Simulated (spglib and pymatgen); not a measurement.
**LaCd₂Pd in Cmcm**

Space group Cmcm (No. 63); a = 4.3471 Å, b = 10.1528 Å, c = 8.4372 Å, α = β = γ = 90.00°

```json
[
 {"atom": "La", "site": "4c", "symmetry": "m2m", "x": "0.0000", "y": "0.0639", "z": "0.7500"},
 {"atom": "Cd", "site": "8f", "symmetry": "m..", "x": "0.0000", "y": "0.6455", "z": "0.0494"},
 {"atom": "Pd", "site": "4c", "symmetry": "m2m", "x": "0.0000", "y": "0.2199", "z": "0.2500"}
]
```

**Question.** How many optical modes are there at Γ, of which symmetry, and which show in IR and Raman spectra?

**Answer.** Point group mmm, 8 atoms in the primitive cell, 24 modes. Γ = 4Ag + 3B1g + B2g + 4B3g + Au + 4B1u + 4B2u + 3B3u. Acoustic: B1u + B2u + B3u. IR active: 3B1u + 3B2u + 2B3u. Raman active: 4Ag + 3B1g + B2g + 4B3g. Silent: Au. (Labels as in phonopy's character tables, standard setting.)

Structure: Materials Project mp-12469, relaxed with DFT. Analysis: spglib and pymatgen, 0.01 Å.
